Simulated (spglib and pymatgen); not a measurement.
Space group P6₃/mcm (No. 193); a = b = 9.7292 Å, c = 6.5302 Å, α = β = 90.00°, γ = 120.00°

| atom | site | symmetry | x | y | z |
|---|---|---|---|---|---|
| Pr | 6g | m2m | 0.3794 | 0.3794 | 0.2500 |
| Mn | 2b | -3.m | 0.0000 | 0.0000 | 0.0000 |
| Bi | 6g | m2m | 0.2543 | 0.2543 | 0.7500 |
| Bi | 4d | 3.2 | 0.3333 | 0.6667 | 0.0000 |

Question: Compute the powder pattern for neutron radiation (λ = 1.5401 Å).

Answer: Simulated powder pattern, neutron, λ = 1.5401 Å (kinematic, ideal powder, no thermal factors, coherent scattering alone; the 30 strongest lines at most, above 1 %, up to 2θ = 90°):

| 2θ (°) | I/Imax (%) | hkl |
|---|---|---|
| 10.49 | 18 | (1 0 -1 0) |
| 21.06 | 28 | (2 0 -2 0) |
| 27.99 | 56 | (2 1 -3 0) |
| 29.30 | 41 | (1 0 -1 2) |
| 31.21 | 100 | (2 1 -3 1) |
| 31.83 | 59 | (3 0 -3 0) |
| 33.00 | 80 | (1 1 -2 2) |
| 46.50 | 35 | (2 2 -4 2) |
| 47.81 | 27 | (3 1 -4 2) |
| 49.10 | 35 | (3 2 -5 1) |
| 50.75 | 42 | (2 1 -3 3) |
| 51.58 | 49 | (4 0 -4 2) |
| 56.29 | 18 | (0004) |
| 57.84 | 24 | (4 2 -6 0) |
| 61.17 | 17 | (5 1 -6 0) |
| 61.89 | 31 | (5 0 -5 2) |
| 62.98 | 33 | (5 1 -6 1) |
| 64.02 | 26 | (2 1 -3 4) |
| 64.39 | 23 | (3 2 -5 3) |
| 66.13 | 34 | (3 0 -3 4) |
| 71.30 | 22 | (5 2 -7 1) |
| 73.64 | 18 | (6 1 -7 0) |
| 74.30 | 18 | (4 3 -7 2) |
| 76.28 | 20 | (5 2 -7 2) |
| 76.59 | 25 | (5 1 -6 3) |
| 79.18 | 22 | (2 1 -3 5) |
| 84.36 | 18 | (5 2 -7 3) |
| 84.99 | 30 | (4 2 -6 4) |
| 85.97 | 55 | (5 3 -8 2)+(7 0 -7 2) |
| 87.87 | 22 | (5 1 -6 4) |

Structure: Materials Project mp-569791, relaxed with DFT. Analysis: spglib and pymatgen, 0.01 Å.
